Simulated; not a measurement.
# GaN/BP: short-period superlattices, part 3 of 5

How do the layer thicknesses change the gap of GaN/BP? The crystals are GaN zinc blende(111) and BP zinc blende(111), on a common net of side 3.217 Å (+0.0 % and +0.0 % against typed lattice constants near PBE's). Layer spacings come from each crystal relaxed along the normal on that net, and the joins take bond lengths estimated from both crystals. The stacks are then relaxed. The first steps treat the bulk crystals alone. LDA has lattice constants of its own, so the true strain differs.

LDA DFT, plane waves, PAW files (the session's first sound run).

So far, gap on the k-mesh (eV): step 3 (band edges, crystal GaN zinc blende(111)) 1.60; step 5 (band edges, crystal BP zinc blende(111)) 1.12.

### 7. Band edges of the superlattice, atomic layers of each crystal 4×8, k-mesh 12×12×2

The band edges of this cell are searched, off the mesh as well. The next step's energy window follows from its gap.

The input, input.yaml:

```yaml
crystal:
  lattice:
    - [3.217, 0.0, 0.0]
    - [-1.6085, 2.786003724, 0.0]
    - [0.0, 0.0, 15.4392181229]
  atoms:
    - { symbol: "N", position: [0.0, 0.0, 0.0002332658] }
    - { symbol: Ga, position: [0.3333333333, 0.6666666667, 0.0406627952] }
    - { symbol: "N", position: [0.3333333333, 0.6666666667, 0.1648567406] }
    - { symbol: Ga, position: [0.6666666667, 0.3333333333, 0.2056258127] }
    - { symbol: P, position: [0.6666666667, 0.3333333333, 0.3563099044] }
    - { symbol: B, position: [0.0, 0.0, 0.3967031404] }
    - { symbol: P, position: [0.0, 0.0, 0.5223149187] }
    - { symbol: B, position: [0.3333333333, 0.6666666667, 0.5629965861] }
    - { symbol: P, position: [0.3333333333, 0.6666666667, 0.6884280975] }
    - { symbol: B, position: [0.6666666667, 0.3333333333, 0.7291382662] }
    - { symbol: P, position: [0.6666666667, 0.3333333333, 0.8543783238] }
    - { symbol: B, position: [0.0, 0.0, 0.8994707086] }
kpoints:
  mp_grid: { grid: [12, 12, 2] }
  band_path: { path: [VBM, CBM], npoints: 24 }
scf:
  occupations: { method: fixed }
  max_iter: 120
hamiltonian:
  xc: lda
output:
  eigenvalues: true
  write_potential: true
  write_density: true
  volumetric_format: npy
  elf: true
```

Run with:

```console
dft run input.yaml --threads 4 --pin off --max-ram 10240MiB --backend cpu --events-out ev --progress --plain --runs-dir out
```

Numbers of over 12 decimals in the logs are rounded to 6 here.

What it wrote:

```text
[...]
Crystal: 12 atoms, lattice volume = 138.375 Å³
Basis set: ecut = 420 eV, 2775 PW (Γ)
Bands: 46, of which v1, the nominal top of the filled ones, is band 34 counted from 1 (33 counted from 0)
Symmetry: 6 space group operations
[...]
k-points: 38 of 288 (time reversal used)
[...]
SCF iter   1: F=—  HF=-11670.549732 eV  |F-HF|=—  |Δ(HF+E_count)|=         —  Δρ=8.14e-3  dr2=2.26e-1  ethr=1.77e-3  ⟨swp⟩=5.2  Hψ=6460  notcnv=0  defer=348
[...]
SCF iter   8: F=-11670.499089 eV  HF=-11670.499089 eV  |F-HF|=3.59e-9  |Δ(HF+E_count)|=   2.65e-7  Δρ=5.30e-6  dr2=3.54e-8  ethr=1.47e-10  ⟨swp⟩=14.1  Hψ=9227  notcnv=0
SCF 1 converged in 8 iterations: F = -11670.499089 eV  dr2 = 3.54e-8
[...]
SCF converged after 8 iterations
Free energy (F): -11670.499089 eV
[...]
Internal energy: -11670.499089 eV  (E = F + TS)
E sigma→0 (E₀):  -11670.499089 eV
Fermi energy:    9.994797 eV
[...]
--- Band table (eV; the first three rows and the last of 38) ---
  k-point 0: bands = [... 30 lower, 9.1146, 9.2983, 9.9948, 9.9948, 11.0581, 12.0281, 13.3307, 13.3307, ... 8 higher]
  k-point 1: bands = [... 30 lower, 9.1271, 9.1271, 9.9885, 9.9885, 11.3727, 11.8799, 13.3432, 13.3432, ... 8 higher]
  k-point 2: bands = [... 30 lower, 8.9753, 9.1932, 9.4253, 9.8356, 11.3894, 12.3225, 13.1355, 13.4564, ... 8 higher]
  k-point 37: bands = [... 30 lower, 6.1623, 6.5743, 6.7571, 6.8125, 12.7889, 12.8548, 13.1462, 13.6476, ... 8 higher]
```

Run time: 11 s. Hardware: 4 threads of AMD EPYC 9R45, shared host; peak memory 0.65 GiB; 40 s of CPU time.

Numbers from this step:

| Item | Value |
| --- | --- |
| gap on the k-mesh | 1.063 eV |
| gap on path | 1.059 eV, by band count; negative where bands overlap |
| edge places on path | 0, 0.9897 1/A along the path |

Electronic bands along the path, in eV, zero at the Fermi level (highest filled level under fixed occupations); v1 is the highest filled band, c1 the lowest empty one:

```
  point     v4     v3     v2     v1    c1    c2    c3    c4
    VBM  -0.88  -0.70   0.00   0.00  1.06  2.03  3.34  3.34
halfway  -2.42  -1.71  -1.18  -0.83  1.86  2.30  2.69  2.98
    CBM  -2.89  -2.59  -2.35  -1.69  1.06  1.54  1.76  2.44
```

Valence density in the ca plane at fractional y = 0.667, with atoms of Ga and N and B and P within 0.2 Å of it. It is the smooth field of the valence electrons, not physical close to the nuclei.

Ten steps, logarithmic in the rise over the least value, from '0' (0 e/Å³) to '9' (28 e/Å³), each cell a mean:
```
11100001111001122211111111000011110112221111
11100001111001122221111111000011111112221111
11100011111000112211011211000111110011221101
22211122211000011100001222111222210001110001
36742244421000000000001222222222210000000001
59962355531000000000001222223201210000000001
48852345431000000000001222222212210000000001
24421233321000000000001222212222210000000001
11110112211000111110011221101122110011111001
```
Columns run along c (15.4 Å), rows up along a (3.2 Å). Atoms in or near the plane, at fractional coordinates: Ga at (0.04, 0.33), N at (0.16, 0.33), B at (0.56, 0.33), P at (0.69, 0.33).

ELF in the ca plane at fractional y = 0.667, with atoms of Ga and N and B and P within 0.2 Å of it. It is the smooth field of the valence electrons, not physical close to the nuclei.

Ten even steps from '0' (0.00) to '9' (0.94), each cell a mean:
```
65310112222245789974345775201356543468996325
66410011222245799975445665200255433468997325
54211234322234678863346886322578643357985224
22222577752112345531136886556679852124553112
10013776874100111100025643688435751001210012
10013862585100000000014300699300441000000012
10013874774100000000025521699302551000100012
21123688863101123310126775677668851012331012
43211356532123467742236886434688742246774113
```
Columns run along c (15.4 Å), rows up along a (3.2 Å). Atoms in or near the plane, at fractional coordinates: Ga at (0.04, 0.33), N at (0.16, 0.33), B at (0.56, 0.33), P at (0.69, 0.33).

Electrostatic potential energy in the ca plane at fractional y = 0.667, with atoms of Ga and N and B and P within 0.2 Å of it. With pseudopotentials it is smooth inside the atoms' cores, unlike the true potential.

Ten even steps from '0' (-45 eV) to '9' (13 eV), each cell a mean:
```
99999999878999888899998889999999999988889999
99999998778999887889988789999999999988888999
98899999888999988899998889999988999998889999
76679988899999999999999888998756899999999999
55557852489999999999999633686201689999999998
55556710179999999999998400474000389999999997
55557720289999999999999510585000489999999997
65568976799999999999999866897424799999999998
88889999889999998999999889999888999999999999
```
Columns run along c (15.4 Å; values clipped at the 3rd and 97th percentile), rows up along a (3.2 Å). Atoms in or near the plane, at fractional coordinates: Ga at (0.04, 0.33), N at (0.16, 0.33), B at (0.56, 0.33), P at (0.69, 0.33).

The searched edges give 1.06 eV, against 1.06 eV on the mesh.

### 8. Minibands and complex bands along the stacking, atomic layers of each crystal 4×8, k-mesh 12×12×2

This step: LDA DFT, plane waves, PAW files; complex bands by layer matching along the plane's normal.

The whole cell is now the period, so open channels are minibands and Im kz is the decay through the stack.

input.yaml: that of step 7 with these lines changed.

```diff
@@ -20,3 +20,2 @@
   mp_grid: { grid: [12, 12, 2] }
-  band_path: { path: [VBM, CBM], npoints: 24 }
 scf:
@@ -28,5 +27,6 @@
   eigenvalues: true
-  write_potential: true
-  write_density: true
-  volumetric_format: npy
-  elf: true
+  transmission:
+    leads: [[0, 0]]
+    kpoints: [[0.0, 0.0], [0.0, 0.4349]]
+    e_range: [-1.5, 2.56]
+    de: 0.06
```

What it wrote:

```text
[...]
Crystal: 12 atoms, lattice volume = 138.375 Å³
Basis set: ecut = 420 eV, 2775 PW (Γ)
Bands: 46, of which v1, the nominal top of the filled ones, is band 34 counted from 1 (33 counted from 0)
Symmetry: 6 space group operations
[...]
k-points: 38 of 288 (time reversal used)
[...]
SCF iter   1: F=—  HF=-11670.549732 eV  |F-HF|=—  |Δ(HF+E_count)|=         —  Δρ=8.14e-3  dr2=2.26e-1  ethr=1.77e-3  ⟨swp⟩=5.2  Hψ=6460  notcnv=0  defer=348
[...]
SCF iter   8: F=-11670.499089 eV  HF=-11670.499089 eV  |F-HF|=3.59e-9  |Δ(HF+E_count)|=   2.65e-7  Δρ=5.30e-6  dr2=3.54e-8  ethr=1.47e-10  ⟨swp⟩=14.1  Hψ=9227  notcnv=0
SCF 1 converged in 8 iterations: F = -11670.499089 eV  dr2 = 3.54e-8
[...]
transmission: 23 of 46 steps passed
transmission: 46 of 46 steps passed
SCF converged after 8 iterations
Free energy (F): -11670.499089 eV
[...]
Internal energy: -11670.499089 eV  (E = F + TS)
E sigma→0 (E₀):  -11670.499089 eV
Fermi energy:    9.994797 eV
[...]
--- Band table (eV; the first three rows and the last of 38) ---
  k-point 0: bands = [... 30 lower, 9.1146, 9.2983, 9.9948, 9.9948, 11.0581, 12.0281, 13.3307, 13.3307, ... 8 higher]
  k-point 1: bands = [... 30 lower, 9.1271, 9.1271, 9.9885, 9.9885, 11.3727, 11.8799, 13.3432, 13.3432, ... 8 higher]
  k-point 2: bands = [... 30 lower, 8.9753, 9.1932, 9.4253, 9.8356, 11.3894, 12.3225, 13.1355, 13.4564, ... 8 higher]
  k-point 37: bands = [... 30 lower, 6.1623, 6.5743, 6.7571, 6.8125, 12.7889, 12.8548, 13.1462, 13.6476, ... 8 higher]
--- Transmission ---
  basis      : 85 plane waves across, 23 finite elements along
  points     : 2, as listed
  energies   : 68 from -1.500000 to 2.520000 eV about the Fermi level, 0.060000 eV apart; the leads are filled to 0.531672 eV, and channels, transmission and decay are at 0.540000 eV
  crystal 0  : P4B4N2Ga2, at the sites [0, 0], period 15.4392 Å: whole cells are its period
    offset         : up to 0.0000 Å between an atom of the period and one for which it stands
    channels       : 0.000000e0 a spin
    conductance    : none, the energies end too early or step too widely for 300 K: set another output.transmission.e_range or a lower de, or, where they end at an eighth of basis.ecutwfc, a higher one
    slowest decay  : 0.1272 /Å at (0.0000, 0.0000)
```

Run time: 4.3 s. Hardware: 4 threads; peak memory 0.6 GiB; 15 s of CPU time.

Numbers from this step:

```
decay constant at the filling level, zone centre          : 0.1272 Å⁻¹
decay constant at the filling level, slowest listed point : 0.1272 Å⁻¹
```

Lower lead, k parallel (0, 0); values up to 1.167 1/Å, a degenerate pair printed once or twice; energies at which all values exceed this have no row. Im kz of the slowest decaying states against energy, zero at the highest filled level on the SCF mesh:

```
energy (eV)  decay 1 (Å⁻¹)  decay 2 (Å⁻¹)  decay 3 (Å⁻¹)  decay 4 (Å⁻¹)
    -1.5000         0.0594          0.183              -              -
    -1.2600         0.0171          0.267              -              -
    -1.0200          0.240              -              -              -
    -0.7800          0.223              -              -              -
    -0.4800         0.0845          0.305              -              -
    -0.2400          0.114          0.300              -              -
     0.0000         0.0415          0.129           1.15              -
     0.2400          0.134          0.342           1.13              -
     0.4800          0.130          0.395           1.11              -
     0.7200          0.114          0.425           1.09              -
     1.0200         0.0476          0.447           1.06              -
     1.2600          0.455           1.03              -              -
     1.5000         0.0665          0.458           1.01              -
     1.7400         0.0777          0.455          0.982           1.13
     1.9800          0.447          0.955           1.08              -
     2.2200          0.161          0.434          0.926           1.06
     2.5200          0.254          0.409          0.887          0.967
```

Lower lead, k parallel (0, 0.4349); values up to 1.167 1/Å, a degenerate pair printed once or twice; energies at which all values exceed this have no row. Im kz of the slowest decaying states against energy, zero at the highest filled level on the SCF mesh:

```
energy (eV)  decay 1 (Å⁻¹)  decay 2 (Å⁻¹)  decay 3 (Å⁻¹)  decay 4 (Å⁻¹)
     -1.380          0.206          0.286          0.308          0.940
     -1.200          0.226          0.306          0.330          0.911
     -1.020          0.242          0.303          0.361          0.881
     -0.780          0.259          0.297          0.392          0.839
     -0.600          0.270          0.291          0.411          0.806
     -0.420          0.278          0.283          0.426          0.772
     -0.180          0.271          0.286          0.442          0.724
      0.000          0.260          0.291          0.451          0.686
      0.180          0.247          0.294          0.459          0.645
      0.420          0.225          0.296          0.467          0.585
      0.600          0.203          0.296          0.471          0.536
      0.780          0.172          0.295          0.474          0.480
      1.020         0.0764          0.293          0.394          0.476
      1.200         0.0529          0.280          0.332          0.476
      1.380         0.0889          0.251          0.277          0.475
      1.620         0.0851          0.163          0.263          0.472
      1.800          0.225          0.261          0.468              -
      1.980          0.230          0.253          0.464              -
      2.220         0.0183          0.201          0.235          0.457
      2.400          0.128          0.221          0.450              -
```

At the listed wavevectors the last open channel is at -0.72 eV and the next at +1.08 eV on the grid, wider than the gap, since narrow bands can fall between grid energies. At +0.54 eV, the grid energy nearest the filling level (the middle of the gap on the SCF mesh), the slowest state at the listed wavevectors decays with κ = 0.127 Å⁻¹, its amplitude falling by e over 7.9 Å.

### 9. Relaxing the interfaces, stack GaN 4 / BP 2, atomic layers of each crystal 4×2

This step: LDA DFT, plane waves, PAW files.

System of this step: GaN (4) / BP (2). The cell holds 6 atoms: 2 N, 2 Ga, 1 P and 1 B. Cell: a = 3.217 Å, b = 3.217 Å, c = 7.683 Å, α = 90.0°, β = 90.0°, γ = 120.0°. Regions: 0: GaN, 4 atoms (2 N and 2 Ga); 1: BP, 2 atoms (1 P and 1 B). The structure's axis is c.

The stack is relaxed at a fixed cell, since the spacings at the joins were only estimated. The total length stays as laid.

The input, input.yaml:

```yaml
crystal:
  lattice:
    - [3.217, 0.0, 0.0]
    - [-1.6085, 2.786003724, 0.0]
    - [0.0, 0.0, 7.6825326292]
  atoms:
    - { symbol: "N", position: [0.0, 0.0, 0.0] }
    - { symbol: Ga, position: [0.3333333333, 0.6666666667, 0.0800527468] }
    - { symbol: "N", position: [0.3333333333, 0.6666666667, 0.3317246437] }
    - { symbol: Ga, position: [0.6666666667, 0.3333333333, 0.4117773905] }
    - { symbol: P, position: [0.6666666667, 0.3333333333, 0.7124489196] }
    - { symbol: B, position: [0.0, 0.0, 0.7956508734] }
kpoints:
  mp_grid: { grid: [12, 12, 4] }
scf:
  occupations: { method: fixed }
  max_iter: 120
hamiltonian:
  xc: lda
output:
  eigenvalues: false
  forces: true
relax:
  f_tol: 0.02
  max_steps: 40
```

What it wrote:

```text
[...]
Crystal: 6 atoms, lattice volume = 68.855 Å³
Basis set: ecut = 420 eV, 1369 PW (Γ)
Bands: 28, of which v1, the nominal top of the filled ones, is band 22 counted from 1 (21 counted from 0)
Symmetry: 6 space group operations
[...]
k-points: 69 of 576 (time reversal used)
[...]
SCF iter   1: F=—  HF=-9040.642096 eV  |F-HF|=—  |Δ(HF+E_count)|=         —  Δρ=1.06e-2  dr2=1.40e-1  ethr=1.77e-3  ⟨swp⟩=4.9  Hψ=7357  notcnv=0  defer=266
[...]
SCF iter   6: F=-9040.600933 eV  HF=-9040.600934 eV  |F-HF|=6.78e-7  |Δ(HF+E_count)|=   1.18e-5  Δρ=6.49e-5  dr2=2.23e-6  ethr=2.27e-8  ⟨swp⟩=5.0  Hψ=6924  notcnv=0
SCF 1 converged in 6 iterations: F = -9040.600933 eV  dr2 = 2.23e-6
[...]
relax step   1: F+E_penalty+E_count = -9040.60093317 eV  Δ(F+E_penalty+E_count) = +0.000e0 eV  max|allowed force component| = 7.450e-1 eV/Å  Δτ_max = 0.0000 Å  (6 SCF iters, dr2 threshold 1.00e-5 eV, accepted)
[...]
SCF iter   4: F=-9040.620278 eV  HF=-9040.620289 eV  |F-HF|=1.00e-5  |Δ(HF+E_count)|=   2.58e-5  Δρ=9.69e-5  dr2=1.14e-5  ethr=7.88e-8  ⟨swp⟩=4.5  Hψ=6640  notcnv=0
SCF 2 converged in 4 iterations: F = -9040.620278 eV  dr2 = 1.14e-5
relax step   2: F+E_penalty+E_count = -9040.62027846 eV  Δ(F+E_penalty+E_count) = -1.935e-2 eV  max|allowed force component| = 3.133e-1 eV/Å  Δτ_max = 0.0214 Å  (4 SCF iters, dr2 threshold 3.47e-5 eV, accepted)
SCF iter   1: F=—  HF=-9040.624396 eV  |F-HF|=—  |Δ(HF+E_count)|=         —  Δρ=1.32e-3  dr2=1.18e-3  ethr=9.82e-6  ⟨swp⟩=3.9  Hψ=4784  notcnv=0  defer=138
[...]
SCF iter   4: F=-9040.624015 eV  HF=-9040.624017 eV  |F-HF|=2.44e-6  |Δ(HF+E_count)|=   1.16e-5  Δρ=5.36e-5  dr2=3.17e-6  ethr=1.39e-8  ⟨swp⟩=3.0  Hψ=7414  notcnv=0
SCF 3 converged in 4 iterations: F = -9040.624015 eV  dr2 = 3.17e-6
relax step   3: F+E_penalty+E_count = -9040.62401502 eV  Δ(F+E_penalty+E_count) = -3.737e-3 eV  max|allowed force component| = 1.001e-1 eV/Å  Δτ_max = 0.0115 Å  (4 SCF iters, dr2 threshold 6.14e-6 eV, accepted)
[...]
relax step   4: F+E_penalty+E_count = -9040.62442869 eV  Δ(F+E_penalty+E_count) = -4.137e-4 eV  max|allowed force component| = 1.589e-2 eV/Å  Δτ_max = 0.0030 Å  (4 SCF iters, dr2 threshold 1.02e-6 eV, accepted)
[...]
SCF iter   2: F=-9040.624429 eV  HF=-9040.624429 eV  |F-HF|=1.06e-8  |Δ(HF+E_count)|=   6.80e-9  Δρ=9.29e-6  dr2=5.01e-8  ethr=2.27e-10  ⟨swp⟩=2.7  Hψ=7283  notcnv=0
SCF 5 converged in 2 iterations: F = -9040.624429 eV  dr2 = 5.01e-8
relax step   5: F+E_penalty+E_count = -9040.62442872 eV  Δ(F+E_penalty+E_count) = -2.694e-8 eV  max|allowed force component| = 1.604e-2 eV/Å  Δτ_max = 0.0000 Å  (2 SCF iters, accepted)
SCF converged after 2 iterations
Free energy (F): -9040.624429 eV
[...]
Internal energy: -9040.624429 eV  (E = F + TS)
E sigma→0 (E₀):  -9040.624429 eV
Fermi energy:    10.273488 eV
[...]
--- Forces (eV/Å), atoms counted from 1 ---
  atom   1  N     -0.00000000     0.00000000    -0.00849323
  atom   2  Ga     0.00000000    -0.00000000     0.01595757
  atom   3  N      0.00000000     0.00000000    -0.01298953
  atom   4  Ga     0.00000000    -0.00000000     0.01394025
  atom   5  P     -0.00000000     0.00000000     0.00702828
  atom   6  B      0.00000000    -0.00000000    -0.01596014
  max |Σ_I F_I| component: 5.17e-4 eV/Å
--- Relaxed structure (5 steps of the walk, 5 accepted, 0 SCFs on fresh bases) ---
  F+E_penalty+E_count = -9040.62442872 eV   max|allowed force component| = 1.604e-2 eV/Å
  atoms:
    - { symbol: N, position: [0, 0, 0.000999751] }
    - { symbol: Ga, position: [0.333333, 0.666667, 0.081416] }
    - { symbol: N, position: [0.333333, 0.666667, 0.329330] }
    - { symbol: Ga, position: [0.666667, 0.333333, 0.410737] }
    - { symbol: P, position: [0.666667, 0.333333, 0.709658] }
    - { symbol: B, position: [0, 0, 0.799514] }
[...]
```

Wall time 3.1 s (4 threads); peak memory 0.49 GiB.

The steps of the relaxation:

```
step  energy less that of the first step (eV)  largest force component (eV/Å)
   1                                   0.0000                          0.7450
   2                                  -0.0193                          0.3133
   3                                  -0.0231                          0.1001
   4                                  -0.0235                          0.0159
   5                                  -0.0235                          0.0160
```

Forces are held to the 6 operations that the run works with; a distortion that breaks them can't arise in this run.

The atoms that moved most (Å):

```
atom     dx     dy      dz  length
  B6  0.000  0.000   0.030   0.030
  P5  0.000  0.000  -0.021   0.021
  N3  0.000  0.000  -0.018   0.018
 Ga2  0.000  0.000   0.010   0.010
 Ga4  0.000  0.000  -0.008   0.008
  N1  0.000  0.000   0.008   0.008
```

The relaxed structure:

```cif
data_structure
_symmetry_space_group_name_H-M 'P 1'
_symmetry_Int_Tables_number 1
_cell_length_a 3.2170
_cell_length_b 3.2170
_cell_length_c 7.6825
_cell_angle_alpha 90.000
_cell_angle_beta 90.000
_cell_angle_gamma 120.000
_cell_volume 68.86
loop_
_atom_site_label
_atom_site_type_symbol
_atom_site_fract_x
_atom_site_fract_y
_atom_site_fract_z
_atom_site_occupancy
N1 N 0.00000 0.00000 0.00100 1
Ga2 Ga 0.33333 0.66667 0.08142 1
N3 N 0.33333 0.66667 0.32933 1
Ga4 Ga 0.66667 0.33333 0.41074 1
P5 P 0.66667 0.33333 0.70966 1
B6 B 0.00000 0.00000 0.79951 1
```

Numbers from this step:

* free energy: -9040.6244 eV
* Fermi energy: 10.27 eV

The largest force component on a free atom ends at 0.016 eV/Å.

(Part 3 of 5 ends here.)

[Logs are printed without paths, hosts, clocks, repeated set-up lines and the standing remarks that a program may print on its own settings, such as how far it seeks lower states.]

[Hosts, paths, dates, database ids (printed as entryN), source tags and the programs' standing remarks are cut or masked in the printed files.]
